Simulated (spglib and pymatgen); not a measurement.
This cell was written in a non-standard basis with a shifted origin.

```
CELL_PARAMETERS angstrom
     -9.80255     5.65950     0.00000
      0.00000     0.00000    15.16892
     -3.26752     5.65950   -15.16892
ATOMIC_POSITIONS crystal
  Ag 0.21598 0.20912 0.73475
  Ag 0.88265 0.70912 0.73475
  P  0.21598 0.78337 0.73475
  P  0.21598 0.63487 0.73475
  P  0.88265 0.28337 0.73475
  P  0.88265 0.13487 0.73475
  Sc 0.54932 0.70912 0.73475
  Sc 0.54932 0.20912 0.73475
  Se 0.85387 0.45905 0.10161
  Se 0.85387 0.04554 0.45424
  Se 0.24477 0.45919 0.36789
  Se 0.57336 0.37270 0.01526
  Se 0.52528 0.94482 0.08738
  Se 0.57336 0.97342 0.38212
  Se 0.52528 0.54554 0.45424
  Se 0.22073 0.44482 0.08738
  Se 0.87791 0.47342 0.38212
  Se 0.24477 0.87270 0.01526
  Se 0.22073 0.95919 0.36789
  Se 0.87791 0.95905 0.10161
```

**Question.** Determine the space group and list the independent atoms.

**Answer.** Trigonal, point group -3m, Pearson symbol hP20; the primitive cell holds 20 atoms. Sites, in one of the equivalent choices of origin:

Space group P-31c (No. 163); a = b = 6.5350 Å, c = 15.1689 Å, α = β = 90.00°, γ = 120.00°

```
atom  site  symmetry       x       y       z
----  ----  --------  ------  ------  ------
Sc      2a       3.2  0.0000  0.0000  0.2500
Ag      2d       3.2  0.6667  0.3333  0.2500
P       4f       3..  0.3333  0.6667  0.1757
Se     12i         1  0.0240  0.3286  0.1331
```

Structure: Materials Project mp-13383, relaxed with DFT. Analysis: spglib and pymatgen, 0.01 Å.
